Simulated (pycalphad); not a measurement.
## Phase fractions of Al-3.624Zr (wt.%)

All values are pycalphad results on the COST 507 light-alloy database (1999) (1 atm), not direct measurements. The database dates from 1999; later assessments differ in places, in temperatures and in the compounds included. Amounts are mole fractions of atoms. Kinetics are ignored, which matters at the lower temperatures.

```
T (°C)  liquid  AL3ZR    fcc
------  ------  -----  -----
1077     1.000      -      -
1027     0.988  0.012      -
977      0.978  0.022      -
927        [?]    [?]      -
877      0.966  0.034      -
827      0.962  0.038      -
777      0.960  0.040      -
727        [?]    [?]      -
677      0.957  0.043      -
627          -  0.042  0.958
577          -  0.042  0.958
527          -  0.043  0.957
477          -  0.043  0.957
427          -  0.044  0.956
377          -  0.044  0.956
327          -  0.044  0.956
277          -  0.044  0.956
227          -  0.044  0.956
```

Question: Fill in the missing entries.

Answer: 
- 927, liquid: 0.971
- 927, AL3ZR: 0.029
- 727, liquid: 0.958
- 727, AL3ZR: 0.042

Database names, with the compositions (at.%) that they take in these runs: AL3ZR: Al 75 Zr 25.
